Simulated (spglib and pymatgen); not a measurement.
## CeMg2Cu9 in P6₃/mmc

```cif
data_Ce2Cu18Mg4
_chemical_formula_sum 'Ce2 Mg4 Cu18'
_space_group_name_H-M_alt 'P63/mmc'
_space_group_IT_number 194
_space_group_name_Hall '-P 6c 2c'
_cell_length_a 5.04188
_cell_length_b 5.04188
_cell_length_c 16.14122
_cell_angle_alpha 90.000
_cell_angle_beta 90.000
_cell_angle_gamma 120.000
loop_
_atom_site_label
_atom_site_type_symbol
_atom_site_symmetry_multiplicity
_atom_site_Wyckoff_symbol
_atom_site_fract_x
_atom_site_fract_y
_atom_site_fract_z
_atom_site_occupancy
Ce1 Ce 2 d 0.66667 0.33333 0.25000 1
Mg1 Mg 4 f 0.66667 0.33333 0.03153 1
Cu1 Cu 2 a 0.00000 0.00000 0.00000 1
Cu2 Cu 2 b 0.00000 0.00000 0.25000 1
Cu3 Cu 2 c 0.33333 0.66667 0.25000 1
Cu4 Cu 12 k 0.16793 0.33585 0.12250 1
```

Describe the stacking of atomic layers parallel to (100) and the surface mesh of an ideal cut.

Surface mesh 5.042 Å × 16.141 Å, angle 90.0°, area 81.38 Å². The stacking repeats (up to a lateral shift) every 4.366 Å. Layers (atoms within 0.1 Å grouped), per mesh:

| layer | height (Å) | atoms | gap to next (Å) |
|---|---|---|---|
| 1 | 0.01 | Cu3 Ce Mg2 | 0.73 |
| 2 | 0.73 | Cu4 | 0.73 |
| 3 | 1.47 | Cu4 | 0.73 |
| 4 | 2.20 | Cu4 | 0.73 |
| 5 | 2.93 | Mg2 Ce Cu3 | 1.45 |

Structure: Materials Project mp-542934, relaxed with DFT. (spglib and pymatgen; tolerance 0.01 Å.)
